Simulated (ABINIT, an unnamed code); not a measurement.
**H2BrCl (Cm): refractive index against wavelength**

The refractive index of H2BrCl (Cm) along x below the direct gap (5.12 eV on the mesh) is read from one computed spectrum, n = √(Re ε). x, y and z are the Cartesian axes of the input cell.

It takes space group Cm (No. 8, monoclinic). Conventional cell: a = 5.618 Å, b = 7.284 Å, c = 5.376 Å, α = 90.00°, β = 90.90°, γ = 90.00°. Br on site a has 1 H at 1.46 Å as nearest neighbours. Cl on site a is surrounded by 1 H at 1.32 Å. Around H on site a lie 1 Cl at 1.32 Å. H on site a has 1 Br at 1.46 Å as nearest neighbours.

Method: ABINIT 10.8.3, PBE, independent particles, k-mesh 7×7×6, Lorentzian half width 0.05 eV.

Launch of the response step: `optic optic.abi`. The run took 5.7 min, its band step included, on 4 threads of Arm Neoverse V1, with other jobs on the host.

| wavelength (nm) | photon energy E (eV) | n |
| --- | --- | --- |
| 850 | 1.459 | 1.4570 |
| 700 | 1.771 | 1.4608 |
| 633 | 1.959 | 1.4635 |
| 532 | 2.331 | 1.4698 |
| 450 | 2.755 | 1.4788 |
| 405 | 3.061 | 1.4868 |
| 365 | 3.397 | ? |

In the single-oscillator model n² − 1 = E₀E_d/(E₀² − E²), so 1/(n² − 1) = E₀/E_d − E²/(E₀E_d) is linear in E².

Working, on the rows shown:

| x = E² (eV²) | y = 1/(n² − 1) |
| --- | --- |
| 2.12762 | 0.890592 |
| 3.13716 | 0.881883 |
| 3.83641 | 0.875785 |
| 5.43137 | 0.861837 |
| 7.59115 | 0.842567 |
| 9.37179 | 0.826054 |

Means: x̄ = 5.2493, ȳ = 0.86312. Σ(x − x̄)(y − ȳ) = -0.3445, Σ(x − x̄)² = 38.71. Slope = -0.3445 / 38.71 = -0.008897; intercept = ȳ − slope · x̄ = 0.90982. Turned back into n, the line misses the rows shown by at most 0.00019.

Task: Fill in the last column of the withheld row.

Result: At x = 11.538 the line gives y = 0.80716, that is 1.4963. The run gave 1.4971, so the extrapolation is off by 0.0008, 2 % of the range in the table.

Refitted with all rows, the slope is -0.009013 and the intercept 0.91031. These give E₀ = √(intercept/−slope) = 10.05 eV and E_d = E₀/intercept = 11.0 eV; E₀ is 2.0 times the direct gap. The electronic limit at long wavelengths, without lattice vibrations, is n = √(1 + 1/intercept) = 1.449. The structure is a model and need not exist. Excitons are left out and so are local fields; PBE gaps are as a rule too small. The values come from a sum over the points of one k-mesh and carry its error, which grows as the direct gap shrinks. Spin-orbit coupling is left out.
